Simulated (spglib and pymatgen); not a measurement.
# TaZn3 structure problem

TaZn3 is taken in the cubic space group Pm-3m (No. 221), the Cu3Au type structure, Pearson symbol cP4. Lattice parameters: a = b = c = 3.891 Å, α = β = γ = 90.00°. Ta on 1a sees 12 Zn at 2.751 Å and 6 Ta at 3.891 Å. Zn on 3c sees 8 Zn at 2.751 Å and 4 Ta at 2.751 Å (cuboctahedral). (Neighbours: up to the widest gap in distance over summed covalent radii, below 1.35, at either atom.)

Task: List the strongest reflections for Fe Kα radiation (λ = 1.93735 Å).

Result: Simulated powder pattern, Fe Kα, λ = 1.93735 Å (kinematic, ideal powder, no thermal factors, no anomalous dispersion; the 30 strongest lines at most, above 1 %, up to 2θ = 90°):

```
2θ (°)  I/Imax (%)    hkl
------  ----------  -----
28.83           25  (100)
41.23           21  (110)
51.09          100  (111)
59.73           48  (200)
67.66           11  (210)
75.16          8.7  (211)
89.53           34  (220)
```

Structure: Materials Project mp-1187257, relaxed with DFT. By spglib and pymatgen, symprec 0.01 Å.
